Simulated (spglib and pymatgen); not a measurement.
## SbO₂ in Pna2₁

Space group Pna2₁ (No. 33); a = 5.448 Å, b = 4.834 Å, c = 11.818 Å, α = 90.00°, β = 90.00°, γ = 90.00°

```csv
atom,site,symmetry,x,y,z
Sb,4a,1,0.4773,0.4640,0.4985
Sb,4a,1,0.1302,0.4988,0.2469
O,4a,1,0.1508,0.3331,0.4046
O,4a,1,0.0763,0.1977,0.8042
O,4a,1,0.1829,0.6606,0.0926
O,4a,1,0.3454,0.2014,0.1899
```

List all atoms of the conventional cell.

24 atoms, in fractional coordinates:

| atom | x | y | z |
|---|---|---|---|
| Sb | 0.0227 | 0.9640 | 0.9985 |
| Sb | 0.4773 | 0.4640 | 0.4985 |
| Sb | 0.5227 | 0.5360 | 0.9985 |
| Sb | 0.9773 | 0.0360 | 0.4985 |
| Sb | 0.1302 | 0.4988 | 0.2469 |
| Sb | 0.3698 | 0.9988 | 0.7469 |
| Sb | 0.6302 | 0.0012 | 0.2469 |
| Sb | 0.8698 | 0.5012 | 0.7469 |
| O | 0.1508 | 0.3331 | 0.4046 |
| O | 0.3492 | 0.8331 | 0.9046 |
| O | 0.6508 | 0.1669 | 0.4046 |
| O | 0.8492 | 0.6669 | 0.9046 |
| O | 0.0763 | 0.1977 | 0.8042 |
| O | 0.4237 | 0.6977 | 0.3042 |
| O | 0.5763 | 0.3023 | 0.8042 |
| O | 0.9237 | 0.8023 | 0.3042 |
| O | 0.1829 | 0.6606 | 0.0926 |
| O | 0.3171 | 0.1606 | 0.5926 |
| O | 0.6829 | 0.8394 | 0.0926 |
| O | 0.8171 | 0.3394 | 0.5926 |
| O | 0.1546 | 0.7014 | 0.6899 |
| O | 0.3454 | 0.2014 | 0.1899 |
| O | 0.6546 | 0.7986 | 0.6899 |
| O | 0.8454 | 0.2986 | 0.1899 |

Structure: Materials Project mp-230, relaxed with DFT. (spglib and pymatgen; tolerance 0.01 Å.)
